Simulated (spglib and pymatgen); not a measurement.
**SrV₁₃O₁₈ structure problem**

SrV$_{13}$O$_{18}$: trigonal, a = 13.1529 Å, b = 13.1529 Å, c = 7.4999 Å, α = 90.00°, β = 90.00°, γ = 120.00°.

### Question
Compute d for (103) and (013) and their interplanar angle.

### Answer
d(103) = 2.442 Å, d(013) = 2.442 Å, angle between normals 12.3°; both lie in the zone [-3 -3 1].

### Question
Give the spacings of the planes (0 3 -2) and (0 -1 1) and the angle between them.

### Answer
d(0 3 -2) = 2.668 Å, d(0 -1 1) = 6.264 Å, angle between normals 168.7°; both lie in the zone [100].

### Question
Give the spacings of the planes (1 1 -2) and (133) and the angle between them.

### Answer
d(1 1 -2) = 3.258 Å, d(133) = 1.960 Å, angle between normals 112.7°; both lie in the zone [9 -5 2].

Coordinates from mp-510250 of the Materials Project (computed, not measured). By spglib and pymatgen, symprec 0.01 Å.
